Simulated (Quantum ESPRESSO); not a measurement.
```
NaRb2YF6
1.0
    0.00000     4.51342     4.51342
    4.51342     0.00000     4.51342
    4.51342     4.51342     0.00000
Rb Na Y F
2 1 1 6
Cartesian
  6.77014   6.77014   6.77014
  2.25671   2.25671   2.25671
  4.51342   4.51342   4.51342
  0.00000   0.00000   0.00000
  2.18901   4.51342   4.51342
  6.83784   4.51342   4.51342
  4.51342   2.18901   4.51342
  4.51342   6.83784   4.51342
  4.51342   4.51342   2.18901
  4.51342   4.51342   6.83784
```
The cell comes from the Materials Project (a computed structure). It is Rb2NaYF6 in Fm-3m; whether this form has been observed was not checked. Stability against distortions was not tested. Forces on the atoms reach 0.17 eV/Å at this level. The run has no spin polarisation.

A lattice sum over point charges, one formal value an element (Rb +1, Na +1, Y +3, F -1), with no Sternheimer factor, costs far less than a self-consistent run. Taken along the main axis of each site's self-consistent tensor, it gives:

```csv
site,"V along that axis, point charges (a.u.)"
"F (atoms 5, 6, 7, 8, 9, 10)",0.074
```

### Question
How do the values of the PAW reconstruction of the field gradient on a scalar-relativistic PBE ground state (a modified build of Quantum ESPRESSO, JTH datasets) compare?

### Answer
```
site  Vzz, PAW (a.u.)  PAW over point charges
----  ---------------  ----------------------
F               0.096                     1.3
```
  Cores are frozen. Against all-electron runs on small test molecules, this scheme's |Vzz| missed by −6 to +4 % (−29 % in KF) on F.
